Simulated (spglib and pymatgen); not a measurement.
**GdIn in Pm-3m**

```cif
data_GdIn
_chemical_formula_sum 'Gd1 In1'
_space_group_name_H-M_alt 'Pm-3m'
_space_group_IT_number 221
_space_group_name_Hall '-P 4 2 3'
_cell_length_a 3.79966
_cell_length_b 3.79966
_cell_length_c 3.79966
_cell_angle_alpha 90.000
_cell_angle_beta 90.000
_cell_angle_gamma 90.000
loop_
_atom_site_label
_atom_site_type_symbol
_atom_site_symmetry_multiplicity
_atom_site_Wyckoff_symbol
_atom_site_fract_x
_atom_site_fract_y
_atom_site_fract_z
_atom_site_occupancy
Gd1 Gd 1 a 0.00000 0.00000 0.00000 1
In1 In 1 b 0.50000 0.50000 0.50000 1
```

**Question.** Do the factor-group analysis of the Γ-point phonons.

**Answer.** Point group m-3m, 2 atoms in the primitive cell, 6 modes. Γ = 2T1u. Acoustic: T1u. IR active: T1u. Raman active: none. Silent: none. (Labels as in phonopy's character tables, standard setting.)

**Question.** State what symmetry allows for the dielectric, piezoelectric and elastic tensors.

**Answer.** 
| Quantity | Result |
|---|---|
| Point group | m-3m |
| Centre of inversion | yes |
| Chiral (Sohncke) group | no |
| Spontaneous polarisation | forbidden |
| Dielectric tensor | 1 independent; non-zero ε11, ε22, ε33 |
| Piezoelectric tensor | all zero |
| Elastic tensor | 3 independent; non-zero C11, C12, C13, C22, C23, C33, C44, C55, C66 |

(Cartesian frame: a along x, b in the xy plane; Voigt indices.)

Structure: Materials Project mp-21005, relaxed with DFT. (spglib and pymatgen; tolerance 0.01 Å.)
